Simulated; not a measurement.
C₄H₁₄AlN, charge -1, doublet, at the geometry of the source list (a state made from the parent by changing its charge; the spin is typed, not shown lowest) (a gas-phase anion, which may not be bound at this level); BLYP/STO-3G.

The program was given this input:
Input for the program:
```yaml
crystal:
  periodic: [false, false, false]
  atoms:
    - {symbol: Al, position_ang: [1.57850000, -0.20280000, 1.16740000]}
    - {symbol: H, position_ang: [1.39640000, -1.76200000, 1.32480000]}
    - {symbol: H, position_ang: [2.86620000, 0.32180000, 0.42530000]}
    - {symbol: H, position_ang: [1.03260000, 0.74770000, 2.29540000]}
    - {symbol: C, position_ang: [-1.73070000, -0.32700000, 1.15260000]}
    - {symbol: C, position_ang: [-1.06070000, -0.66070000, -0.17030000]}
    - {symbol: N, position_ang: [0.20480000, 0.04960000, -0.36000000]}
    - {symbol: C, position_ang: [0.86280000, -0.46590000, -1.55240000]}
    - {symbol: C, position_ang: [0.01500000, 1.48460000, -0.48350000]}
    - {symbol: H, position_ang: [-0.98470000, -0.36950000, 1.94500000]}
    - {symbol: H, position_ang: [-2.18480000, 0.65990000, 1.14230000]}
    - {symbol: H, position_ang: [-2.50850000, -1.05580000, 1.36190000]}
    - {symbol: H, position_ang: [-0.82350000, -1.72740000, -0.17610000]}
    - {symbol: H, position_ang: [-1.73820000, -0.45080000, -1.01180000]}
    - {symbol: H, position_ang: [1.09890000, -1.51950000, -1.39950000]}
    - {symbol: H, position_ang: [1.79860000, 0.06960000, -1.70690000]}
    - {symbol: H, position_ang: [0.23070000, -0.35880000, -2.44120000]}
    - {symbol: H, position_ang: [-0.61670000, 1.74010000, -1.34250000]}
    - {symbol: H, position_ang: [-0.43060000, 1.87400000, 0.42950000]}
    - {symbol: H, position_ang: [0.99400000, 1.95290000, -0.59990000]}
basis:
  gaussian:
    orbitals: STO-3G
hamiltonian:
  xc: blyp
total_charge: -1
magnetization: {spin_polarized: true, initial_magnetization: 1}
```

It wrote (shortened):

```
Functional definition: BLYP
656 factors; integrals over basis functions are off by at most 5.8e-5 eV
mean field evaluation 1: about -12289.3124 eV, gradient 2.7e1 eV
mean field evaluation 2: about -12256.4535 eV, gradient 6.6e1 eV
mean field evaluation 4: about -12296.8182 eV, gradient 1.1e1 eV
mean field evaluation 8: about -12297.8698 eV, gradient 2.0e-1 eV
mean field evaluation 16: about -12297.7207 eV, gradient 1.3e-3 eV
mean field evaluation 32: about -12296.7200 eV, gradient 1.6e0 eV
mean field -12297.72070079 eV, -451.9329000597 hartree, gradient 5.8e-5 eV, S^2 0.750992; 3 other end points of the search recorded, 0 dependent functions left out
reference -12297.72099772 eV, -451.9329109717 hartree; 30, 29 occupied and 18, 19 virtual orbitals, 656 factors
Total energy: -12297.72099772 eV, -451.9329109717 hartree
```
